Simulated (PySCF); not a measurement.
Gas-phase reaction: InBr3 + 2 H2 → InH + 3 HBr

Energies from PySCF, thermal terms from the rigid-rotor harmonic-oscillator model, ideal gas at 1 bar. † marks an energy on the PBE0/def2-TZVP geometry and frequencies. CCSD(T) freezes the core. All species are closed-shell singlets. In: scalar-relativistic def2 core potential, no spin-orbit coupling. Br: all electrons, no relativistic terms. InH: computed as isolated molecules; such fragments, hydroxides, amides, oligomers or adducts are transient or little studied in the gas. CCSD(T) isn't extrapolated to the basis-set limit; its ΔH°(298 K) is 330.8 kJ in def2-SVP and 342.1 kJ in def2-TZVPP. The harmonic model lacks anharmonicity and excited electronic states, which grow with temperature; levels with a mode under 35 cm⁻¹ are left out. Soft modes under 120 cm⁻¹ make the harmonic entropy rough for InBr3.

ΔH° and ΔS° at 298 K: BLYP/def2-TZVP† 306 kJ, 168 J/K; CCSD(T)/def2-SVP† 331 kJ, 168 J/K; M06-2X/def2-TZVP† 401 kJ, 168 J/K.

With the heat capacities included, give log10 K (1 bar) at 800, 1200, 1600, 2000, 2500 K from BLYP/def2-TZVP†, CCSD(T)/def2-SVP†, M06-2X/def2-TZVP†.


| T (K) | BLYP/def2-TZVP† | CCSD(T)/def2-SVP† | M06-2X/def2-TZVP† |
|---|---|---|---|
| 800 | -11.6 | -13.2 | -17.8 |
| 1200 | -5.2 | -6.3 | -9.4 |
| 1600 | -2.1 | -2.9 | -5.2 |
| 2000 | -0.2 | -0.8 | -2.7 |
| 2500 | 1.3 | 0.8 | -0.7 |
